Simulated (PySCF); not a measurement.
Gas-phase reaction: 4 GaH3 + 3 CH3 + 3 C3H5 (allyl) ⇌ 4 Ga(CH3)3

Method: PySCF energies plus ideal-gas RRHO corrections (1 bar). † marks an energy on the PBE0/def2-TZVP geometry and frequencies; other levels use their own. CCSD(T) freezes the core. 6-31G* has spherical d functions here. Open shells (unrestricted): CH3 (multiplicity 2), C3H5 (allyl) (multiplicity 2); the rest are closed-shell singlets. B3LYP is the form with VWN-RPA correlation. Ga: all electrons, no relativistic terms. GaH3: computed as isolated molecules; such fragments, hydroxides, amides, oligomers or adducts are transient or little studied in the gas. CCSD(T) isn't extrapolated to the basis-set limit. Warning, spin contamination: C3H5 (allyl) (CCSD(T)/def2-SVP†).

PBE/def2-SVP gives ΔH°(298 K) = -1524 kJ.

Question: What do r2SCAN/def2-TZVP†, CCSD(T)/def2-SVP†, B3LYP/6-31G* give?

Answer: r2SCAN/def2-TZVP†: -1462 kJ; CCSD(T)/def2-SVP†: -1455 kJ; B3LYP/6-31G*: -1440 kJ. For scale, ΔH°(298 K) is -1524 kJ at this level, -1571 kJ at ωB97M-V/def2-TZVP†, and runs from -1817 to -971 kJ over the 18 levels computed († marks an energy on the PBE0/def2-TZVP geometry).
